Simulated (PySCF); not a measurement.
Gas-phase reaction: GeCl2 + 4 F = GeF4 + 2 Cl

Method: PySCF energies (xtb for GFN2) plus ideal-gas RRHO corrections (1 bar). † marks an energy on the PBE0/def2-TZVP geometry and frequencies; other levels use their own. MP2 freezes the core. Open shells (unrestricted): F (multiplicity 2, electronic degeneracy 6), Cl (multiplicity 2, electronic degeneracy 6); the rest are closed-shell singlets. GFN2 has no spin-polarisation term. Spin-orbit splitting is ignored; it lowers the true energy and changes the entropy of F, Cl. B3LYP is the form with VWN-RPA correlation. Ge: all electrons, no relativistic terms. MP2 isn't extrapolated to the basis-set limit; its ΔH°(298 K) is -1157.7 kJ in def2-SVP and -1194.9 kJ in def2-TZVPP. The harmonic model lacks anharmonicity and excited electronic states, which grow with temperature; levels with a mode under 35 cm⁻¹ are left out.

ΔH° and ΔS° at 298 K: B3LYP/def2-TZVP† -1064 kJ, -298 J/K; GFN2-xTB -821 kJ, -280 J/K; M06-2X/def2-TZVP† -1138 kJ, -298 J/K; MP2/def2-SVP† -1158 kJ, -298 J/K; MP2/def2-TZVPP† -1195 kJ, -298 J/K.

Task: With the heat capacities included, give log10 K (1 bar) at 500, 600, 1000, 1600, 2000 K from B3LYP/def2-TZVP†, GFN2-xTB, M06-2X/def2-TZVP†, MP2/def2-SVP†, MP2/def2-TZVPP†.

Result: 
```tsv
T (K)	B3LYP/def2-TZVP†	GFN2-xTB	M06-2X/def2-TZVP†	MP2/def2-SVP†	MP2/def2-TZVPP†
500	95.5	71.1	103.3	105.3	109.2
600	77.0	56.8	83.4	85.2	88.4
1000	39.9	28.3	43.8	44.8	46.7
1600	19.1	12.3	21.5	22.1	23.4
2000	12.2	7.0	14.1	14.6	15.6
```
